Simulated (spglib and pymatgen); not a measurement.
**CsRb3: one structure**

The cell below is in an arbitrary setting: basis, origin, orientation and order of atoms are not standard.

```
CELL_PARAMETERS angstrom
      2.40289    -6.65360     2.14406
     -3.34682    -9.82422    -1.25141
      6.37884    -7.21755    -4.06199
ATOMIC_POSITIONS crystal
  Cs 0.80200 0.96657 0.79101
  Rb 0.80200 0.46657 0.79101
  Rb 0.80200 0.96657 0.29101
  Rb 0.80200 0.46657 0.29101
```

Q: Reduce this cell to its standard setting and name the space group.

A: Cubic, point group m-3m, Pearson symbol cP4, Cu3Au type structure; the primitive cell holds 4 atoms. Sites, in one of the equivalent choices of origin:

Space group Pm-3m (No. 221); a = 7.3920 Å, b = 7.3920 Å, c = 7.3920 Å, α = 90.00°, β = 90.00°, γ = 90.00°

```tsv
atom	site	symmetry	x	y	z
Cs	1a	m-3m	0.0000	0.0000	0.0000
Rb	3c	4/mm.m	0.0000	0.5000	0.5000
```

Structure: Materials Project mp-1183945, relaxed with DFT. Analysis: spglib and pymatgen, 0.01 Å.
